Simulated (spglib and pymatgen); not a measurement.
Pr2NiO4: a form to analyse

This cell was written in a non-standard basis with a shifted origin.

```
Pr2NiO4
1.0
   -1.94077     1.94077     6.22264
    0.00000    -3.88154    12.44529
    1.94077     1.94077    -6.22264
Ni O Pr
1 4 2
Cartesian
  0.08733   2.42247   1.47278
  0.08733  -1.45907  11.70392
  0.08733   0.48170   7.69542
  0.08733   2.42247   3.68692
  0.08733   0.48170   1.47278
  0.08733  -1.45907   9.38362
  0.08733  -1.45907   6.00722
```

### Question
Find the space group, the conventional cell and the occupied Wyckoff positions.

### Answer
Tetragonal, point group 4/mmm, Pearson symbol tI14; the primitive cell holds 7 atoms. Sites, in one of the equivalent choices of origin:

Space group I4/mmm (No. 139); a = 3.8815 Å, b = 3.8815 Å, c = 12.4453 Å, α = 90.00°, β = 90.00°, γ = 90.00°

| atom | site | symmetry | x | y | z |
|---|---|---|---|---|---|
| Pr | 4e | 4mm | 0.0000 | 0.0000 | 0.3643 |
| Ni | 2a | 4/mmm | 0.0000 | 0.0000 | 0.0000 |
| O | 4e | 4mm | 0.0000 | 0.0000 | 0.1779 |
| O | 4c | mmm. | 0.0000 | 0.5000 | 0.0000 |

The structure is the DFT-relaxed one (GGA, GGA+U or r2SCAN) of Materials Project entry mp-18839. (spglib and pymatgen; tolerance 0.01 Å.)
